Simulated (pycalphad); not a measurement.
Computed with pycalphad from the COST 507 light-alloy database (1999), at 1 atm. The database dates from 1999; later assessments differ in places, in temperatures and in the compounds included. Phase fractions are per mole of atoms. Diffusion is slow at the low end, where real alloys seldom reach equilibrium.

Task: Give the equilibrium state of W-21.1Ti (at.%) at 277 °C.

Result: bcc, fraction 0.929, with 15.1 Ti at.%; hcp, fraction 0.071, with >99.99 Ti at.%.

Task: Give the equilibrium state of W-21.1Ti (at.%) at 2977 °C.

Result: bcc, fraction 0.586, with 8.1 Ti at.%; liquid, fraction 0.414, with 39.5 Ti at.%.
